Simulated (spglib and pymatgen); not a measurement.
```cif
data_Cl4Cr4Cs4O12
_chemical_formula_sum 'Cs4 Cr4 Cl4 O12'
_space_group_name_H-M_alt 'Pnma'
_space_group_IT_number 62
_space_group_name_Hall '-P 2ac 2n'
_cell_length_a 10.22200
_cell_length_b 6.19747
_cell_length_c 9.01226
_cell_angle_alpha 90.000
_cell_angle_beta 90.000
_cell_angle_gamma 90.000
loop_
_atom_site_label
_atom_site_type_symbol
_atom_site_symmetry_multiplicity
_atom_site_Wyckoff_symbol
_atom_site_fract_x
_atom_site_fract_y
_atom_site_fract_z
_atom_site_occupancy
Cs1 Cs 4 c 0.20747 0.25000 0.11778 1
Cr1 Cr 4 c 0.01691 0.25000 0.73712 1
Cl1 Cl 4 c 0.10949 0.25000 0.51707 1
O1 O 4 c 0.14086 0.75000 0.28479 1
O2 O 8 d 0.06226 0.03438 0.82639 1
```

Decompose the zone-centre vibrations into irreducible representations and say which are IR or Raman active.

Point group mmm, 24 atoms in the primitive cell, 72 modes. Γ = 11Ag + 7B1g + 11B2g + 7B3g + 7Au + 11B1u + 7B2u + 11B3u. Acoustic: B1u + B2u + B3u. IR active: 10B1u + 6B2u + 10B3u. Raman active: 11Ag + 7B1g + 11B2g + 7B3g. Silent: 7Au. (Labels as in phonopy's character tables, standard setting.)

The structure is the DFT-relaxed one (GGA, GGA+U or r2SCAN) of Materials Project entry mp-560270. (spglib and pymatgen; tolerance 0.01 Å.)
